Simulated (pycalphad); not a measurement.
Effect of Ti content in Al-Ti

Source of the numbers: pycalphad with the COST 507 light-alloy database (1999); pressure 1 atm. These are 1990s assessments: newer ones move some temperatures and phases. Phase fractions are per mole of atoms.

```
alloy             liquidus (K)  first solid  solidus (K)              phases at 600 K
----------------  ------------  -----------  -----------  ---------------------------
Al-20.8Ti (at.%)          1631    AL3M_D022          938  AL3M_D022 0.83, FCC_A1 0.17
Al-41.6Ti (at.%)          1710         ALTI         1691        ALTI 0.86, AL2TI 0.14
Al-62.4Ti (at.%)          1929       BCC_A2         1891     ALM_D019 0.71, ALTI 0.29
Al-83.2Ti (at.%)          1987       BCC_A2         1986   ALM_D019 0.57, HCP_A3 0.43
```

Database names, with the compositions (at.%) that they take in these runs: AL3M_D022: Al 74 Ti 25; ALTI: Al 49-58 Ti 42-51; AL2TI: Al 67 Ti 33; ALM_D019: Ti 62-79 Al 21-38. FCC_A1 is fcc; BCC_A2 is bcc; HCP_A3 is hcp.
